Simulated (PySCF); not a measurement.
## Worked example: entropy of an ideal gas

B(AsH2)(H)(OMe) (CH6AsBO), SMILES COB[AsH2].

Coordinates come from a B3LYP-D3(BJ)/def2-SVP optimisation. This is a generated structure with no PubChem entry under its InChIKey; it may be hypothetical. One conformer was computed; it need not be the lowest.

B3LYP-D3(BJ)/def2-SVP (PySCF 2.14.0) gives the harmonic wavenumbers 122, 153, 164, 191, 301, 534, 588, 742, 860, 992, 997, 1110, 1181, 1189, 1384, 1467, 1471, 1494, 2186, 2202, 2547, 3022, 3116, 3122 cm⁻¹ and the rotational temperatures 1.4822, 0.0753, 0.0732 K. The molar mass is 119.79 g/mol, the symmetry number 1, the spin multiplicity 1.

Task: Work out the entropy at 298.15 K and 1 atm in the rigid-rotor, harmonic-oscillator model.

Result: 
Translation (Sackur–Tetrode at 1 atm): S = R[1.5 ln M + 2.5 ln T − 1.16487] = 168.4 J/(mol K).
Rotation: q = (√π/σ) T^1.5/√(θA θB θC) = 101000, S = R[ln q + 3/2] = 108.3 J/(mol K).
Vibration: with u = 1.4388 ν/T, each mode gives R[u/(e^u − 1) − ln(1 − e^−u)]:
| ν (cm⁻¹) | modes | u | S (J/(mol K)) |
|---|---|---|---|
| 122 | 1 | 0.59 | 12.84 |
| 153 | 1 | 0.74 | 11.02 |
| 164 | 1 | 0.79 | 10.47 |
| 191 | 1 | 0.92 | 9.28 |
| 301 | 1 | 1.45 | 5.91 |
| 534 | 1 | 2.58 | 2.42 |
| 588 | 1 | 2.84 | 1.97 |
| 742 | 1 | 3.58 | 1.09 |
| 860 | 1 | 4.15 | 0.68 |
| 992 | 1 | 4.79 | 0.40 |
| 997 | 1 | 4.81 | 0.40 |
| 1110 | 1 | 5.36 | 0.25 |
| 1181 | 1 | 5.70 | 0.19 |
| 1189 | 1 | 5.74 | 0.18 |
| 1384 | 1 | 6.68 | 0.08 |
| 1467 | 1 | 7.08 | 0.06 |
| 1471 | 1 | 7.10 | 0.06 |
| 1494 | 1 | 7.21 | 0.05 |
The stiffer modes add less than 0.005 each. Sum 57.3 J/(mol K).
Spin: R ln 1 = 0.0 J/(mol K).
Total 334.1 J/(mol K); the program's own thermochemistry gives 334.1. Translation makes up 50 % and vibration 17 %. Anharmonicity, hindered rotation and orbital degeneracy are left out.
